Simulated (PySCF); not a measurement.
Gas-phase reaction: SnH4 + Cl2 ⇌ SnH2Cl2 + H2

Method: PySCF energies plus ideal-gas RRHO corrections (1 bar). † marks an energy on the PBE0/def2-TZVP geometry and frequencies. MP2 freezes the core. All species are closed-shell singlets. Sn: scalar-relativistic def2 core potential, no spin-orbit coupling. SnH2Cl2: computed as isolated molecules; such fragments, hydroxides, amides, oligomers or adducts are transient or little studied in the gas. MP2 isn't extrapolated to the basis-set limit.

ωB97X-V/def2-TZVP† gives ΔH°(298 K) = -330 kJ.

Q: What do MP2/def2-TZVPP†, PBE0/def2-QZVP†, r2SCAN/def2-TZVP† give?

A: MP2/def2-TZVPP†: -349 kJ; PBE0/def2-QZVP†: -321 kJ; r2SCAN/def2-TZVP†: -338 kJ. For scale, ΔH°(298 K) is -330 kJ at this level, -327 kJ at ωB97M-V/def2-TZVP†, and runs from -360 to -217 kJ over the 18 levels computed.
